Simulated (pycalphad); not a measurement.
An equivalent pycalphad script:

```python
from pycalphad import Database, equilibrium, calculate, variables as v
import numpy as np
db = Database('COST507.tdb')
comps = ['AL', 'FE', 'MN', 'VA']
phases = ['AL11MN4', 'AL12MN', 'AL13FE4', 'AL2FE', 'AL4MN', 'AL5FE2', 'AL5FE4', 'AL6MN', 'AL8MN5_D810', 'BCC_B2', 'CBCC_A12', 'CUB_A13', 'FCC_A1', 'HCP_A3', 'LIQUID']
eq = equilibrium(db, comps, phases, {v.X('FE'): 0.1537, v.X('MN'): 0.004, v.T: np.arange(1850, 499, -50), v.P: 101325, v.N: 1}, output=['HM', 'SM'])
```

Computed with pycalphad from the COST 507 light-alloy database (1999), at 1 atm. The database dates from 1999; later assessments differ in places, in temperatures and in the compounds included. Amounts are mole fractions of atoms. Kinetics are ignored, which matters at the lower temperatures.

Results at three of the temperatures:

```
T = 1750.00 K, P = 101325 Pa, N = 1 mol of atoms
G = -118060 J/mol, H = 44480 J/mol, S = 92.88 J/(mol K)  (SER reference)
chemical potentials (J/mol): Al -108804, Fe -166546, Mn -204170
phase             fraction      x(Al)      x(Fe)      x(Mn)
LIQUID              1.0000     0.8423     0.1537     0.0040
```

```
T = 1700.00 K, P = 101325 Pa, N = 1 mol of atoms
G = -113440 J/mol, H = 42797 J/mol, S = 91.90 J/(mol K)  (SER reference)
chemical potentials (J/mol): Al -104227, Fe -161737, Mn -197684
phase             fraction      x(Al)      x(Fe)      x(Mn)
LIQUID              1.0000     0.8423     0.1537     0.0040
```

```
T = 1050.00 K, P = 101325 Pa, N = 1 mol of atoms
G = -61103 J/mol, H = 7345 J/mol, S = 65.19 J/(mol K)  (SER reference)
chemical potentials (J/mol): Al -46666, Fe -138101, Mn -142547
phase             fraction      x(Al)      x(Fe)      x(Mn)
AL13FE4             0.6204     0.7614     0.2330     0.0056
LIQUID              0.3796     0.9744     0.0241     0.0015
```

Changes of the phase set, refined by bisection:

```tsv
T (K)	phases above	phases below
1376.6	LIQUID	AL13FE4 + LIQUID
927.2	AL13FE4 + LIQUID	AL13FE4 + FCC_A1
```

Database names, with the compositions (at.%) that they take in these runs: AL13FE4: Al 76 Fe 23 Mn 0. FCC_A1 is fcc.
